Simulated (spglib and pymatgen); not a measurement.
A powder of Rb₂CuF₄ is tetragonal.

Simulated powder pattern, Cu Kα, λ = 1.54184 Å (kinematic, ideal powder, no thermal factors, no anomalous dispersion; the 18 strongest lines at most, above 1 %, up to 2θ = 90°):

```
2θ (°)  I/Imax (%)
------  ----------
13.36           17
29.36          100
30.13           77
40.24           11
40.83           28
40.85           17
43.13           49
51.58           16
53.03           38
60.90           18
62.63           14
70.65          8.1
71.06           12
72.73          9.4
77.50          7.1
77.52          8.4
85.35          7.3
86.50          9.9
```

Task: What lattice and cell parameters give these lines?

Result: Centring I, a = b = 4.195 Å, c = 13.255 Å, α = β = γ = 90.00°. Lines: 13.36° (002), 29.36° (103), 30.13° (110), 40.24° (105), 40.83° (114), 40.85° (006), 43.13° (200), 51.58° (116), 53.03° (213), 60.90° (206), 62.63° (220), 70.65° (303), 71.06° (310), 72.73° (208), 77.50° (314), 77.52° (226), 85.35° (316), 86.50° (323). The structure behind the pattern has space group I4/mmm (No. 139); the lines alone need not fix it.

Structure: Materials Project mp-1025177, relaxed with DFT. Worked out with spglib and pymatgen to 0.01 Å.
